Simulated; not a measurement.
**Worked example: self-consistent single point of the (001) slab of CoSn (cut from a parent of space group no. 191; 12 atoms in the cell)**

Method of the run: PBE, PAW files (plane waves).

The input file:

Input for the program:
```yaml
crystal:
  lattice:
    - [5.246040, 0.000000, 0.000000]
    - [-2.623020, 4.543204, 0.000000]
    - [0.000000, 0.000000, 16.281400]
  atoms:
    - { symbol: Co, position_ang: [-1.311510, 2.271602, 7.093806] }
    - { symbol: Co, position_ang: [2.623020, 0.000000, 7.093806] }
    - { symbol: Co, position_ang: [1.311510, 2.271602, 7.093806] }
    - { symbol: Co, position_ang: [-1.311510, 2.271602, 11.281398] }
    - { symbol: Co, position_ang: [2.623020, 0.000000, 11.281398] }
    - { symbol: Co, position_ang: [1.311510, 2.271602, 11.281398] }
    - { symbol: Sn, position_ang: [2.623023, 1.514400, 5.000002] }
    - { symbol: Sn, position_ang: [-0.000003, 3.028804, 5.000002] }
    - { symbol: Sn, position_ang: [0.000000, 0.000000, 7.093806] }
    - { symbol: Sn, position_ang: [2.623023, 1.514400, 9.187594] }
    - { symbol: Sn, position_ang: [-0.000003, 3.028804, 9.187594] }
    - { symbol: Sn, position_ang: [0.000000, 0.000000, 11.281398] }
kpoints:
  mp_grid: { grid: [10, 10, 1] }
hamiltonian:
  xc: pbe
  pseudopotentials: { paw: { folder: ./paw }, kind: paw }
efield:
  axis: 3
  dipole_correction: true
scf:
  occupations: { method: gaussian, width: 0.272 }
output:
  forces: true
  eigenvalues: true
```

Output, abridged:

```
WARN the atoms were moved onto the symmetric positions of the space group found under crystal.symmetry.tolerance 1.0e-5 (fractional …
WARN basis.ecutwfc = 420 eV, the default
WARN dft: RAYON_NUM_THREADS=1 ignored (pool sized by the plan → 1); use --threads N
Pseudopotentials: kind: paw
Pseudopotential: Co, paw, valence charge 17
Pseudopotential: Sn, paw, valence charge 14
Crystal: 12 atoms, lattice volume = 388.048 Å³
Basis set: ecut = 420 eV, 7573 PW (Γ), exchange–correlation on 72×72×240 points (8 copies of the dense FFT grid, shifted against one another)
Bands: 112, of which v1, the nominal top of the filled ones, is band 93 counted from 1 (92 counted from 0)
Symmetry: 12 space group operations
Space group: P6mm (ITA 183), of the structure as read, at distance tolerance 7.3e-5 Å
k-points: 14 of 100
Initial density: superposition of atomic densities (neutral atoms: chi_scale 0, normalization atom)
Initial wavefunctions: pseudopotential atomic-orbital guess
Eigensolver: davidson
Functional: x = pbe(κ = 0.804, μ = 0.2195149727645171), c = pbe(β = 0.06672455060314922)
SCF iter   1: F=—  HF=-66916.618071 eV  |F-HF|=—  |Δ(HF+E_count)|=         —  Δρ=1.84e-1  dr2=1.89e2  ethr=3.10e-3  p=-0.000 e·Å  D=-1.27e-4 V/Å  ΔV_dip=0.00 eV  dr2_dipole=3.77e1  V_vac-E_F(+/−)=8.38/8.37 eV  ⟨swp⟩=8.5  Hψ=6923  notcnv=0
all-band conjugate gradients solve this SCF's bands
efield: sawtooth ramp at fractional position 0.9500 (placed from the atoms, in the widest stretch of the axis that holds none …
preconditioner: auto → LDOS
SCF iter   2: F=—  HF=-66907.780640 eV  |F-HF|=—  |Δ(HF+E_count)|=    8.84e0  Δρ=1.67e-1  dr2=8.19e1  ethr=3.10e-3  p=0.255 e·Å  D=1.19e-1 V/Å  ΔV_dip=-1.94 eV  dr2_dipole=6.13e-1  V_vac-E_F(+/−)=2.27/4.20 eV  ⟨swp⟩=3.4  Hψ=3694  notcnv=0  defer=131
   [... lines left out ...]
SCF iter  13: F=-66900.222685 eV  HF=-66900.222685 eV  |F-HF|=1.75e-7  |Δ(HF+E_count)|=   4.23e-8  Δρ=3.59e-6  dr2=4.41e-8  ethr=5.38e-11  p=-0.052 e·Å  D=-2.44e-2 V/Å  ΔV_dip=0.40 eV  dr2_dipole=4.21e-10  V_vac-E_F(+/−)=4.82/4.42 eV  ⟨swp⟩=14.9  [...]
WARN: efield: at this solve's end the planar-averaged density reaches 4.92e-4 e/Å³ inside the ramp window [0.8886, 0.1114] (bound 1e-5 e/Å³) …
SCF 1 converged in 13 iterations: F = -66900.222685 eV  dr2 = 4.41e-8
SCF converged after 13 iterations
Free energy (F): -66900.222685 eV
Harris-Foulkes:  -66900.222685 eV  (|F-HF|=1.75e-7)
Internal energy: -66899.639246 eV  (E = F + TS)
E sigma→0 (E₀):  -66899.930965 eV
Entropy (-TS):   -0.583439 eV (-48.620 meV/atom)
Fermi energy:    5.624045 eV
Dipole field:    D = -0.024427 V/Å  (p = -0.052383 e·Å, saw-weighted, corrected)
Work function:   Φ+ = withheld (plateau slope 4.2e-2 eV/Å)   Φ− = withheld (plateau slope 3.9e-2 eV/Å)
Levels:          The Fermi level and band energies are counted from a zero that moves with the ramp; work functions are not
Vacuum region:   at the solve's end the planar-averaged density reaches 4.92e-4 e/Å³ inside the ramp window [0.8886, 0.1114] (bound 1e-5 e/Å³)
--- Per-component energies (eV) ---
  E_band       = -3644.735646
  E_kinetic    = 2779.370242
  E_local      = -116860.832073  (includes V_loc(G=0)·N_el)
  E_nonlocal   = 3508.946951
  E_hartree    = 56727.110050
  E_xc         = -1305.214935
  E_vxc        = -1189.764912  (∫ρ·V_xc dr)
  E_paw        = -35684.251711  (= ΣΔE_a)
  E_vpaw       = -5338.559646  (= ΣTr[D̂ρ^β])
  E_aug_tail   = 0.001588  (compensation charges beyond the density's cutoff)
  E_efield     = 0.000640  (sawtooth field / dipole correction)
  E_vefield    = 1.893652  (∫n·V_field dr)
  E_ewald      = 23935.230002
  E_smearing   = -0.583439  (= −TS)
  E_closure    = 0.000000  (closes the sum)
  Σ components = -66900.222685   (vs F -66900.222685, Δ=0.00e0)
--- Forces (eV/Å), atoms counted from 1 ---
  atom   1  Co    -0.00000000     0.00000000     0.34404210
  atom   2  Co    -0.00000000     0.00000000     0.34404210
  atom   3  Co    -0.00000000    -0.00000000     0.34404210
  atom   4  Co     0.00000000    -0.00000000    -0.35339579
  atom   5  Co     0.00000000    -0.00000000    -0.35339579
  atom   6  Co     0.00000000     0.00000000    -0.35339579
  atom   7  Sn     0.00000000    -0.00000000    -0.78046858
  atom   8  Sn     0.00000000     0.00000000    -0.78046858
  atom   9  Sn     0.00000000     0.00000000    -0.13244972
  atom  10  Sn    -0.00000000    -0.00000000     0.32707918
  atom  11  Sn    -0.00000000     0.00000000     0.32707918
  atom  12  Sn     0.00000000     0.00000000     1.06756432
  max |Σ_I F_I| component: 2.75e-4 eV/Å
--- Band table (eV; the first three rows and the last of 14) ---
  k-point 0: bands = ["-88.8041", "-88.7899", "-88.7899", "-88.6457", "-88.6318", "-88.6318", "-52.2113", "-52.1499", "-52.1499", "-52.1173", "-52.1020", "-52.1020", "-52.0793", "-52.0711", "-52.0711", "-52.0636", "-52.0224", "-52.0224", "-51.9580", [...]
  k-point 1: bands = ["-88.8038", "-88.7902", "-88.7899", "-88.6454", "-88.6321", "-88.6318", "-52.2088", "-52.1496", "-52.1481", "-52.1169", "-52.1024", "-52.1020", "-52.0805", "-52.0740", "-52.0717", "-52.0611", "-52.0220", "-52.0207", "-51.9591", [...]
  k-point 2: bands = ["-88.8029", "-88.7911", "-88.7899", "-88.6446", "-88.6330", "-88.6318", "-52.2017", "-52.1485", "-52.1429", "-52.1160", "-52.1033", "-52.1020", "-52.0847", "-52.0824", "-52.0728", "-52.0544", "-52.0204", "-52.0157", "-51.9626", [...]
  k-point 13: bands = ["-88.7979", "-88.7961", "-88.7899", "-88.6396", "-88.6379", "-88.6318", "-52.1644", "-52.1514", "-52.1280", "-52.1106", "-52.1087", "-52.1050", "-52.1020", "-52.0952", "-52.0895", "-52.0210", "-52.0127", "-52.0027", [...]
```

The run converged in 13 iterations.

The starting cell comes from a database of computed structures (which also holds hypothetical and non-ambient phases and stackings), without a prior relaxation at this level. The slab is cut from that crystal, and its faces are unrelaxed. Spin polarisation is off. Forces in this geometry exceed 1 eV/Å.

Cost on one core of a shared machine: roughly 60 s.
